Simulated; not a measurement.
## Mg on Al(110): change of the work function

Wanted: Δφ(θ) for Mg/Al(110), starting from the longbridge site.

Method: plane-wave DFT, PBE, built-in PAW.

## (1) The starting structure

The cell holds 5 atoms: 5 Al. Cell: a = 4.050 Å, b = 2.864 Å, c = 23.728 Å, α = 90.0°, β = 90.0°, γ = 90.0°. Vacuum lies along c.

Structure file:

```cif
data_structure
_symmetry_space_group_name_H-M 'P 1'
_symmetry_Int_Tables_number 1
_cell_length_a 4.0500
_cell_length_b 2.8638
_cell_length_c 23.7276
_cell_angle_alpha 90.000
_cell_angle_beta 90.000
_cell_angle_gamma 90.000
_cell_volume 275.20
loop_
_atom_site_label
_atom_site_type_symbol
_atom_site_fract_x
_atom_site_fract_y
_atom_site_fract_z
_atom_site_occupancy
Al1 Al 0.00000 0.00000 0.37931 1
Al2 Al 0.50000 0.50000 0.43965 1
Al3 Al 0.00000 0.00000 0.50000 1
Al4 Al 0.50000 0.50000 0.56035 1
Al5 Al 0.00000 0.00000 0.62069 1
```

## (2) The clean slab

The bare slab comes first, as the zero from which every change is counted. The two lowest layers are held at bulk places and the upper ones relax. The dipole correction removes the false field that a one-sided slab makes across the periodic vacuum, so each face gets a flat vacuum level of its own.

Contents of input.yaml:

```yaml
crystal:
  lattice:
    - [4.05, 0.0, 0.0]
    - [0.0, 2.8637824638, 0.0]
    - [0.0, 0.0, 23.7275649276]
  atoms:
    - { symbol: Al, position: [0.0, 0.0, 0.3793056737] }
    - { symbol: Al, position: [0.5, 0.5, 0.4396528368] }
    - { symbol: Al, position: [0.0, 0.0, 0.5] }
    - { symbol: Al, position: [0.5, 0.5, 0.5603471632] }
    - { symbol: Al, position: [0.0, 0.0, 0.6206943263] }
kpoints:
  mp_grid: { grid: [8, 10, 1] }
hamiltonian:
  xc: pbe
scf:
  occupations: { method: fermi_dirac, width: 0.1 }
  convergence: { dr2_threshold: 1.0e-08 }
efield:
  axis: 3
  dipole_correction: true
  ramp_position: 0.97
  ramp_width: 0.06
relax:
  f_tol: 0.02
  max_steps: 60
  constraints: [{ sites: [0, 1] }]
output:
  write_potential: true
  write_density: true
  volumetric_format: npy
```

The run is started by

```bash
$ dft run input.yaml --threads 4 --pin off --max-ram 6144MiB --backend cpu --events-out ev --progress --plain --runs-dir out
```

Numbers of over 12 decimals in the logs are rounded to 6 here.

Output:

```text
Engine: dft, aarch64-unknown-linux-gnu
Pseudopotentials: kind: paw
Pseudopotential: Al, paw, valence charge 3, recommended cutoff 420 eV (normal), Al.paw
Functional definition: PBE
  parameter kappa = 0.804
  parameter beta = 0.066725
  exchange = pbe_x(kappa = kappa, mu = beta*pi^2/3)
  correlation = pbe_c(beta = beta)
Crystal: 5 atoms, lattice volume = 275.200 Å³
Basis set: ecut = 420 eV, 5383 PW (Γ), exchange–correlation on 60×40×320 points (8 copies of the dense FFT grid, shifted against one another)
Bands: 13, of which v1, the nominal top of the filled ones, is band 8 counted from 1 (7 counted from 0)
Symmetry: 4 space group operations
k-points: 30 of 80
Non-local potential: Al, projectors of the file, l = 0: 2, l = 1: 2, l = 2: 1
PAW form: soft (Blöchl's): semilocal exchange-correlation on the pseudo side does not see the compensation charge
PAW one-centre angular grid: Al, 110 points (default); XC on 64 Gauss nodes
Initial density: superposition of atomic densities (neutral atoms: chi_scale 0, normalization atom), corrected by the library's trained network
Initial wavefunctions: pseudopotential atomic-orbital guess
Functional: x = pbe(κ = 0.804, μ = 0.219515), c = pbe(β = 0.066725)
SCF iter   1: F=—  HF=-2686.120360 eV  |F-HF|=—  |Δ(HF+E_count)|=         —  Δρ=1.03e-3  dr2=5.06e-3  ethr=1.77e-3  p=0.000 e·Å  D=8.51e-15 V/Å  ΔV_dip=-0.00 eV  dr2_dipole=9.03e-11  V_vac-E_F(+/−)=3.92/3.92 eV  ⟨swp⟩=8.9  Hψ=3210  notcnv=0
efield: sawtooth ramp at fractional position 0.9700 (set: `efield.ramp_position`, or a place that a band, a saddle search or an elastic batch's reference lends), width 0.0600; the density the first Hamiltonian is built on has a dipole p = 0.000 e·Å; the dipole correction subtracts the counter field D = 8.51e-15 V/Å, which shifts the + side's vacuum level by -0.00 eV against the − side's; the planar-averaged density in the ramp window peaks in size at 5.3e-6 e/Å³
preconditioner: auto → LDOS  [metal: Δε(μ)=0.036 eV  Ē_g=6.210 eV  σ=0.100 eV  W_gap=0.09  n_scr=22 (ndim 8)  ℏωp=8.7 eV  f_vac=0.557  D(μ)=2.53/eV (n_scr^D=8)  β→1.0]
SCF iter   2: F=—  HF=-2686.120757 eV  |F-HF|=—  |Δ(HF+E_count)|=   3.97e-4  Δρ=2.65e-4  dr2=3.50e-4  ethr=3.37e-5  p=0.000 e·Å  D=1.17e-5 V/Å  ΔV_dip=-0.00 eV  dr2_dipole=5.04e-12  V_vac-E_F(+/−)=3.98/3.98 eV  ⟨swp⟩=2.4  Hψ=909  notcnv=0
SCF iter   3: F=—  HF=-2686.120884 eV  |F-HF|=—  |Δ(HF+E_count)|=   1.27e-4  Δρ=7.90e-5  dr2=3.11e-5  ethr=2.34e-6  p=0.000 e·Å  D=4.49e-6 V/Å  ΔV_dip=-0.00 eV  dr2_dipole=3.16e-11  V_vac-E_F(+/−)=3.99/3.99 eV  ⟨swp⟩=2.5  Hψ=681  notcnv=0
SCF iter   4: F=—  HF=-2686.120982 eV  |F-HF|=—  |Δ(HF+E_count)|=   9.78e-5  Δρ=2.01e-5  dr2=1.89e-6  ethr=2.07e-7  p=0.000 e·Å  D=7.13e-7 V/Å  ΔV_dip=-0.00 eV  dr2_dipole=1.03e-11  V_vac-E_F(+/−)=3.98/3.98 eV  ⟨swp⟩=2.6  Hψ=662  notcnv=0
SCF iter   5: F=—  HF=-2686.120991 eV  |F-HF|=—  |Δ(HF+E_count)|=   9.01e-6  Δρ=5.24e-6  dr2=1.43e-7  ethr=1.26e-8  p=0.000 e·Å  D=1.80e-7 V/Å  ΔV_dip=-0.00 eV  dr2_dipole=5.84e-13  V_vac-E_F(+/−)=3.99/3.99 eV  ⟨swp⟩=2.6  Hψ=642  notcnv=0
SCF iter   6: F=-2686.120991 eV  HF=-2686.120991 eV  |F-HF|=1.02e-8  |Δ(HF+E_count)|=   2.37e-7  Δρ=9.00e-7  dr2=5.62e-9  ethr=6.67e-11  p=-0.000 e·Å  D=-3.81e-8 V/Å  ΔV_dip=0.00 eV  dr2_dipole=1.58e-13  V_vac-E_F(+/−)=3.99/3.99 eV  ⟨swp⟩=7.9  Hψ=2835  notcnv=0
SCF 1 converged in 6 iterations: F = -2686.120991 eV  dr2 = 5.62e-9
  greatest PAW one-centre occupation: 0.484 electrons in one spin orbital (limit 2), on the Al atom at site 0 (counted from 0), in its partial waves of l = 0
relax step   1: F+E_penalty+E_count = -2686.12099146 eV  Δ(F+E_penalty+E_count) = +0.000e0 eV  max|allowed force component| = 2.224e-1 eV/Å  Δτ_max = 0.0000 Å  (6 SCF iters, accepted)
Initial density: handed on by an earlier stage of this run
Initial wavefunctions: those handed on with the density
iter 1 solved again at ethr=5.03e-5 eV; its pass at ethr=3.10e-3 eV (dr2=7.55e-3 eV) is discarded
SCF iter   1: F=—  HF=-2686.134087 eV  |F-HF|=—  |Δ(HF+E_count)|=         —  Δρ=1.00e-3  dr2=9.92e-3  ethr=5.03e-5  p=-0.000 e·Å  D=-4.05e-8 V/Å  ΔV_dip=0.00 eV  dr2_dipole=5.54e-5  V_vac-E_F(+/−)=4.01/4.01 eV  ⟨swp⟩=2.4  Hψ=2332  notcnv=0
efield: sawtooth ramp at fractional position 0.9700 (set: `efield.ramp_position`, or a place that a band, a saddle search or an elastic batch's reference lends), width 0.0600; the density the first Hamiltonian is built on has a dipole p = -0.000 e·Å; the dipole correction subtracts the counter field D = -4.05e-8 V/Å, which shifts the + side's vacuum level by +0.00 eV against the − side's; the planar-averaged density in the ramp window peaks in size at 6.0e-8 e/Å³
eigensolver tolerance schedule calibrated: the retry pair's looser diagonalisation under-reported the residual by θ = 0.24 (0.13/decade); ethr = c·dr2/N_el runs at the constant in force after the calibration composes with the one it found (an armed cap, an earlier calibration), c = 5.6e-2
preconditioner: auto → LDOS  [metal: Δε(μ)=0.046 eV  Ē_g=6.256 eV  σ=0.100 eV  W_gap=0.11  n_scr=22 (ndim 8)  ℏωp=8.7 eV  f_vac=0.561  D(μ)=2.44/eV (n_scr^D=8)  β→1.0]
SCF iter   2: F=—  HF=-2686.132289 eV  |F-HF|=—  |Δ(HF+E_count)|=   1.80e-3  Δρ=4.77e-4  dr2=1.52e-3  ethr=3.70e-5  p=0.001 e·Å  D=8.03e-4 V/Å  ΔV_dip=-0.02 eV  dr2_dipole=6.26e-6  V_vac-E_F(+/−)=3.97/3.99 eV  ⟨swp⟩=2.3  Hψ=659  notcnv=0
SCF iter   3: F=—  HF=-2686.132243 eV  |F-HF|=—  |Δ(HF+E_count)|=   4.59e-5  Δρ=9.00e-5  dr2=6.88e-5  ethr=5.68e-6  p=-0.000 e·Å  D=-2.07e-4 V/Å  ΔV_dip=0.00 eV  dr2_dipole=1.23e-6  V_vac-E_F(+/−)=4.00/3.99 eV  ⟨swp⟩=2.1  Hψ=647  notcnv=0
SCF iter   4: F=—  HF=-2686.132351 eV  |F-HF|=—  |Δ(HF+E_count)|=   1.07e-4  Δρ=1.97e-5  dr2=2.41e-6  ethr=2.57e-7  p=-0.000 e·Å  D=-1.62e-4 V/Å  ΔV_dip=0.00 eV  dr2_dipole=2.43e-7  V_vac-E_F(+/−)=4.00/3.99 eV  ⟨swp⟩=2.3  Hψ=665  notcnv=0
SCF iter   5: F=—  HF=-2686.132359 eV  |F-HF|=—  |Δ(HF+E_count)|=   8.45e-6  Δρ=4.74e-6  dr2=1.37e-7  ethr=8.97e-9  p=-0.000 e·Å  D=-2.08e-4 V/Å  ΔV_dip=0.00 eV  dr2_dipole=7.18e-9  V_vac-E_F(+/−)=4.00/3.99 eV  ⟨swp⟩=2.7  Hψ=690  notcnv=0
SCF iter   6: F=—  HF=-2686.132359 eV  |F-HF|=—  |Δ(HF+E_count)|=   8.36e-8  Δρ=1.46e-6  dr2=1.42e-8  ethr=3.73e-11  p=-0.000 e·Å  D=-2.13e-4 V/Å  ΔV_dip=0.01 eV  dr2_dipole=2.68e-10  V_vac-E_F(+/−)=4.00/3.99 eV  ⟨swp⟩=10.1  Hψ=2720  notcnv=0
SCF iter   7: F=-2686.132359 eV  HF=-2686.132359 eV  |F-HF|=2.95e-9  |Δ(HF+E_count)|=   3.92e-8  Δρ=2.75e-7  dr2=2.84e-10  ethr=3.73e-11  p=-0.000 e·Å  D=-2.15e-4 V/Å  ΔV_dip=0.01 eV  dr2_dipole=1.20e-11  V_vac-E_F(+/−)=4.00/3.99 eV  ⟨swp⟩=9.1  Hψ=2400  notcnv=0
SCF 2 converged in 7 iterations: F = -2686.132359 eV  dr2 = 2.84e-10
relax step   2: F+E_penalty+E_count = -2686.13235942 eV  Δ(F+E_penalty+E_count) = -1.137e-2 eV  max|allowed force component| = 5.198e-2 eV/Å  Δτ_max = 0.0966 Å  (7 SCF iters, accepted)
SCF iter   1: F=—  HF=-2686.132749 eV  |F-HF|=—  |Δ(HF+E_count)|=         —  Δρ=2.18e-4  dr2=6.63e-4  ethr=1.63e-5  p=-0.000 e·Å  D=-2.15e-4 V/Å  ΔV_dip=0.01 eV  dr2_dipole=6.07e-6  V_vac-E_F(+/−)=4.00/3.99 eV  ⟨swp⟩=2.0  Hψ=1260  notcnv=0
efield: sawtooth ramp at fractional position 0.9700 (set: `efield.ramp_position`, or a place that a band, a saddle search or an elastic batch's reference lends), width 0.0600; the density the first Hamiltonian is built on has a dipole p = -0.000 e·Å; the dipole correction subtracts the counter field D = -2.15e-4 V/Å, which shifts the + side's vacuum level by +0.01 eV against the − side's; the planar-averaged density in the ramp window peaks in size at 4.4e-8 e/Å³
preconditioner: auto → LDOS  [metal: Δε(μ)=0.042 eV  Ē_g=6.244 eV  σ=0.100 eV  W_gap=0.11  n_scr=22 (ndim 8)  ℏωp=8.7 eV  f_vac=0.559  D(μ)=2.43/eV (n_scr^D=8)  β→1.0]
SCF iter   2: F=—  HF=-2686.132604 eV  |F-HF|=—  |Δ(HF+E_count)|=   1.44e-4  Δρ=1.00e-4  dr2=6.41e-5  ethr=4.42e-6  p=-0.000 e·Å  D=-2.57e-4 V/Å  ΔV_dip=0.01 eV  dr2_dipole=5.03e-7  V_vac-E_F(+/−)=4.00/3.99 eV  ⟨swp⟩=2.6  Hψ=824  notcnv=0
SCF iter   3: F=—  HF=-2686.132730 eV  |F-HF|=—  |Δ(HF+E_count)|=   1.26e-4  Δρ=2.11e-5  dr2=5.35e-6  ethr=4.27e-7  p=-0.000 e·Å  D=-1.19e-4 V/Å  ΔV_dip=0.00 eV  dr2_dipole=4.51e-7  V_vac-E_F(+/−)=4.00/3.99 eV  ⟨swp⟩=2.4  Hψ=618  notcnv=0
SCF iter   4: F=—  HF=-2686.132737 eV  |F-HF|=—  |Δ(HF+E_count)|=   7.70e-6  Δρ=4.92e-6  dr2=2.79e-7  ethr=3.57e-8  p=-0.000 e·Å  D=-1.40e-4 V/Å  ΔV_dip=0.00 eV  dr2_dipole=3.35e-9  V_vac-E_F(+/−)=4.00/3.99 eV  ⟨swp⟩=2.3  Hψ=637  notcnv=0
SCF iter   5: F=-2686.132738 eV  HF=-2686.132738 eV  |F-HF|=1.76e-8  |Δ(HF+E_count)|=   7.77e-8  Δρ=1.23e-6  dr2=6.59e-9  ethr=6.67e-11  p=-0.000 e·Å  D=-1.19e-4 V/Å  ΔV_dip=0.00 eV  dr2_dipole=7.77e-12  V_vac-E_F(+/−)=3.99/3.99 eV  ⟨swp⟩=8.2  Hψ=2885  notcnv=0
SCF 3 converged in 5 iterations: F = -2686.132738 eV  dr2 = 6.59e-9
relax step   3: F+E_penalty+E_count = -2686.13273756 eV  Δ(F+E_penalty+E_count) = -3.781e-4 eV  max|allowed force component| = 1.131e-2 eV/Å  Δτ_max = 0.0135 Å  (5 SCF iters, accepted)
NSCF: frozen V_eff on 30 k-points
the band table was solved once a step of the walk had ended and its energy, with any forces and stress, was formed, with the checks that follow a solve (3651 applications of the Hamiltonian). They found nothing against the state; the energy, forces and stress were not computed again (output.eigenvalues in the input reference)
WARN: The output density's exchange-correlation potential varies sharply where the density is thin. Do not read a vacuum level from v_tot or v_xc, or from such a field of the output density. On a cell that repeats whose density bears no net charge and no dipole along the vacuum's axis use v_es (v_loc + v_h of the components); under efield.dipole_correction with no amplitude use v_es + v_field, which holds any externa [...]
SCF converged after 5 iterations
Free energy (F): -2686.132738 eV
Harris-Foulkes:  -2686.132738 eV  (|F-HF|=1.76e-8)
Internal energy: -2686.055265 eV  (E = F + TS)
E sigma→0 (E₀):  -2686.094001 eV
Entropy (-TS):   -0.077473 eV (-15.495 meV/atom)
Fermi energy:    -0.324241 eV
Dipole field:    D = -0.000116 V/Å  (p = -0.000176 e·Å, saw-weighted, corrected)
Work function:   Φ+ = 3.9949 eV   Φ− = 3.9922 eV
Levels:          The Fermi level and band energies are counted from a zero that moves with the ramp; work functions are not
--- Per-component energies (eV) ---
  E_band       = -67.037372
  E_kinetic    = 106.992727
  E_local      = -3316.049881  (includes V_loc(G=0)·N_el)
  E_nonlocal   = 52.541009
  E_hartree    = 1623.450363
  E_xc         = -194.584552
  E_vxc        = -139.262450  (∫ρ·V_xc dr)
  E_paw        = -2336.476095  (= ΣΔE_a)
  E_vpaw       = -18.159634  (= ΣTr[D̂ρ^β])
  E_aug_tail   = -0.000011  (compensation charges beyond the density's cutoff)
  E_efield     = 0.000000  (sawtooth field / dipole correction)
  E_vefield    = -0.000037  (∫n·V_field dr)
  E_ewald      = 1378.071173
  E_smearing   = -0.077473  (= −TS)
  E_closure    = 0.000000  (closes the sum)
  Σ components = -2686.132738   (vs F -2686.132738, Δ=0.00e0)
--- Forces (eV/Å), atoms counted from 1 ---
  atom   1  Al     0.00000000     0.00000000     0.17191759
  atom   2  Al     0.00000000     0.00000000    -0.17258225
  atom   3  Al     0.00000000     0.00000000     0.01131098
  atom   4  Al     0.00000000     0.00000000    -0.00776654
  atom   5  Al     0.00000000     0.00000000    -0.00286359
  max |Σ_I F_I| component: 1.62e-5 eV/Å
--- Band table (eV; the first three rows and the last of 30) ---
  k-point 0: bands = [... 4 lower, -2.8147, -1.4319, -1.2153, -1.0817, 0.3482, 1.3723, 1.7080, 3.0230, ... 1 higher]
  k-point 1: bands = [... 4 lower, -2.6498, -1.2646, -1.0505, -0.9199, 0.5134, 1.5375, 1.8516, 2.8769, ... 1 higher]
  k-point 2: bands = [... 4 lower, -2.1548, -0.8722, -0.5560, -0.4821, 0.4493, 0.9403, 1.7353, 2.0325, ... 1 higher]
  k-point 29: bands = [... 4 lower, -3.0322, -3.0114, -2.8411, -1.7330, -1.0960, -0.0187, 0.3412, 0.5050, ... 1 higher]
--- Relaxed structure (3 steps of the walk, 3 accepted, 0 SCFs on fresh bases) ---
  F+E_penalty+E_count = -2686.13273756 eV   max|allowed force component| = 1.131e-2 eV/Å
  atoms:
    - { symbol: Al, position: [0.0, 0.0, 0.3793056737] }
    - { symbol: Al, position: [0.5, 0.5, 0.4396528368] }
    - { symbol: Al, position: [0.0, 0.0, 0.498766] }
    - { symbol: Al, position: [0.5, 0.5, 0.560974] }
    - { symbol: Al, position: [0.0, 0.0, 0.616776] }
```

It took 6.3 s on 4 threads of Arm Neoverse V2, shared host; peak memory 0.49 GiB; 24 s of CPU time.

Relaxation path:

```tsv
step	energy less that of the first step (eV)	largest force component (eV/Å)
1	0.0000	0.2224
2	-0.0114	0.0520
3	-0.0117	0.0113
```

The run keeps the 4 symmetry operations that it works with, so distortions that break them were not tested.

The atoms that moved most (Å):

```tsv
atom	dx	dy	dz	length
Al5	0.000	0.000	-0.093	0.093
Al3	0.000	0.000	-0.029	0.029
Al4	0.000	0.000	0.015	0.015
```

Final coordinates:

```xyz
5
Lattice="4.0500 0.0000 0.0000 0.0000 2.8638 0.0000 0.0000 0.0000 23.7276" Properties=species:S:1:pos:R:3
Al    0.0000    0.0000    9.0000
Al    2.0250    1.4319   10.4319
Al    0.0000    0.0000   11.8345
Al    2.0250    1.4319   13.3105
Al    0.0000    0.0000   14.6346
```

Numbers from this step:

| Property | Result |
| --- | --- |
| energy at zero smearing | -2686.0940 eV |
| work function, upper face | 3.995 eV |
| dipole along the normal | -1.76e-4 e·Å |

Running mean over 1.432 Å of the planar mean; the ramp of the sawtooth is left out. Table of electron's electrostatic potential energy less the Fermi level by z:

```tsv
z (Å)	electron's electrostatic potential energy less the Fermi level (eV)
3	3.99
4	3.99
5	3.99
6	3.95
7	3.59
8	0.664
9	-3.65
10	-4.67
11	-4.82
12	-4.64
13	-4.67
14	-4.99
15	-2.40
16	2.24
17	3.82
18	3.98
19	3.99
20	3.99
```

The relaxation took 3 steps and lowered the energy by 0.012 eV; the largest force on the free atoms ends at 0.011 eV/Å.

The work function of the upper face is 3.99 eV.

[end of part 1 of 5]

[Logs are printed without paths, hosts, clocks, repeated set-up lines and the standing remarks that a program may print on its own settings, such as how far it seeks lower states.]

[Hosts, paths, dates, database ids (printed as entryN), source tags and the programs' standing remarks are cut or masked in the printed files.]

[Maps of the electrostatic potential energy from the program leave out the sawtooth potential of an applied field or a dipole correction, so their vacuum need not be flat; planar profiles and work functions include it.]
